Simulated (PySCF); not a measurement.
Gas-phase reaction: 2 AlHCl2 + 2 H + N2 → 2 AlCl2NH2

Method: PySCF energies (xtb for GFN2) plus ideal-gas RRHO corrections (1 bar). † marks an energy on the PBE0/def2-TZVP geometry and frequencies; other levels use their own. CCSD(T) freezes the core. Open shells (unrestricted): H (multiplicity 2); the rest are closed-shell singlets. GFN2 has no spin-polarisation term. B3LYP is the form with VWN-RPA correlation. AlHCl2, AlCl2NH2: computed as isolated molecules; such fragments, hydroxides, amides, oligomers or adducts are transient or little studied in the gas. CCSD(T) isn't extrapolated to the basis-set limit.

| level | ΔH°(298 K), kJ |
|---|---|
| B3LYP/def2-TZVP† | ? |
| CCSD(T)/def2-TZVPP† | ? |
| GFN2-xTB | ? |
| M06-2X/def2-TZVP† | -708 |
| PBE/def2-SVP | -662 |
| ωB97X-V/def2-TZVP† | -688 |

Q: What belongs in the gaps?

A: 
- B3LYP/def2-TZVP†, ΔH°(298 K), kJ: -681
- CCSD(T)/def2-TZVPP†, ΔH°(298 K), kJ: -680
- GFN2-xTB, ΔH°(298 K), kJ: -826
